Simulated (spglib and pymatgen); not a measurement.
SrAgSF: tetragonal, a = 4.1086 Å, b = 4.1086 Å, c = 9.1301 Å, α = 90.00°, β = 90.00°, γ = 90.00°.

Q: Compute d for (-1 3 -2) and (310) and their interplanar angle.

A: d(-1 3 -2) = 1.250 Å, d(310) = 1.299 Å, angle between normals 90.0°; both lie in the zone [1 -3 -5].

Q: Give the spacings of the planes (-1 1 0) and (3 -2 0) and the angle between them.

A: d(-1 1 0) = 2.905 Å, d(3 -2 0) = 1.140 Å, angle between normals 168.7°; both lie in the zone [0 0 -1].

Q: Compute d for (310) and (-1 3 3) and their interplanar angle.

A: d(310) = 1.299 Å, d(-1 3 3) = 1.195 Å, angle between normals 90.0°; both lie in the zone [3 -9 10].

Structure: Materials Project mp-1078562, relaxed with DFT. Analysis: spglib and pymatgen, 0.01 Å.
